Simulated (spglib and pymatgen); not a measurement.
Simulated powder pattern, Cu Kα, λ = 1.54184 Å (kinematic, ideal powder, no thermal factors, no anomalous dispersion; the 14 strongest lines at most, above 1 %, up to 2θ = 90°):

```json
[
 {"2θ (°)": "31.90", "I/Imax (%)": "100"},
 {"2θ (°)": "37.00", "I/Imax (%)": "51"},
 {"2θ (°)": "53.32", "I/Imax (%)": "36"},
 {"2θ (°)": "63.49", "I/Imax (%)": "43"},
 {"2θ (°)": "66.67", "I/Imax (%)": "13"},
 {"2θ (°)": "78.78", "I/Imax (%)": "6.0"},
 {"2θ (°)": "87.50", "I/Imax (%)": "19"}
]
```

Problem. To which candidate does the pattern belong?
(A) YbTl3, Pm-3m (No. 221), a = b = c = 4.8595 Å, α = β = γ = 90.00°
(B) YbS, Fm-3m (No. 225), a = b = c = 5.6638 Å, α = β = γ = 90.00°
(C) YbTl, Pm-3m (No. 221), a = b = c = 3.8599 Å, α = β = γ = 90.00°
(D) YbP, Fm-3m (No. 225), a = b = c = 5.8002 Å, α = β = γ = 90.00°

Solution. A, YbTl3, Pm-3m (No. 221), a = b = c = 4.8595 Å, α = β = γ = 90.00°

Other candidates: YbS, DFT-relaxed, Materials Project mp-1820; YbTl, DFT-relaxed, Materials Project mp-11576; YbP, DFT-relaxed, Materials Project mp-2390.

Structure: Materials Project mp-570164, relaxed with DFT. (spglib and pymatgen; tolerance 0.01 Å.)
